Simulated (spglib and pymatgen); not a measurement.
# YB₂Rh₃ structure problem

```yaml
crystal:
  lattice:
    - [5.37364, 0.00000, 0.00000]
    - [-2.68682, 4.65371, 0.00000]
    - [0.00000, 0.00000, 3.14818]
  atoms:
    - { symbol: Y, position: [0.00000, 0.00000, 0.50000] }
    - { symbol: B, position: [0.66667, 0.33333, 0.50000] }
    - { symbol: B, position: [0.33333, 0.66667, 0.50000] }
    - { symbol: Rh, position: [0.00000, 0.50000, 0.00000] }
    - { symbol: Rh, position: [0.50000, 0.00000, 0.00000] }
    - { symbol: Rh, position: [0.50000, 0.50000, 0.00000] }
```

Question: Compute the reciprocal basis b1, b2, b3 (a_i·b_j = 2π δ_ij).

Answer: rows in 1/Å:
```
1.1693  0.6751  0.0000
0.0000  1.3501  0.0000
0.0000  0.0000  1.9958
```

Zone volume 3.151 Å⁻³.

Question: Reduce the Γ-centred 12×12×14 Monkhorst–Pack mesh by symmetry and time reversal: how many points are left?

Answer: 152 of 2016.

Structure: Materials Project mp-1024941, relaxed with DFT. Worked out with spglib and pymatgen to 0.01 Å.
